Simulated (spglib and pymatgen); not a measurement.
A powder of Cr2CdSe4 is cubic.

Simulated powder pattern, Cu Kα1, λ = 1.54056 Å (kinematic, ideal powder, no thermal factors, no anomalous dispersion; the 18 strongest lines at most, above 1 %, up to 2θ = 90°):

| 2θ (°) | I/Imax (%) |
|---|---|
| 23.23 | 45 |
| 27.31 | 55 |
| 28.55 | 42 |
| 33.08 | 48 |
| 36.15 | 17 |
| 40.81 | 14 |
| 43.41 | 57 |
| 47.48 | 100 |
| 56.34 | 12 |
| 59.09 | 8.4 |
| 61.10 | 8.8 |
| 64.37 | 13 |
| 66.28 | 13 |
| 69.42 | 13 |
| 71.27 | 9.1 |
| 76.11 | 11 |
| 85.53 | 14 |
| 88.43 | 23 |

Problem. Index the lines and give the lattice centring and cell parameters.

Solution. With 1/d² = (h² + k² + l²)/a², the values of sin²θ stand in the ratios 8 : 11 : 12 : 16 : 19 : 24 : 27 : 32 : 44 : 48 : 51 : 56 : 59 : 64 : 67 : 75 : 91 : 96. Centring F, a = b = c = 10.822 Å, α = β = γ = 90.00°. Lines: 23.23° (220), 27.31° (311), 28.55° (222), 33.08° (400), 36.15° (331), 40.81° (422), 43.41° (511)+(333), 47.48° (440), 56.34° (622), 59.09° (444), 61.10° (551)+(711), 64.37° (642), 66.28° (553)+(731), 69.42° (800), 71.27° (733), 76.11° (555)+(751), 85.53° (931), 88.43° (844). The structure behind the pattern has space group Fd-3m, origin choice 1 (No. 227); the lines alone need not fix it.

Coordinates from mp-22605 of the Materials Project (computed, not measured). (spglib and pymatgen; tolerance 0.01 Å.)
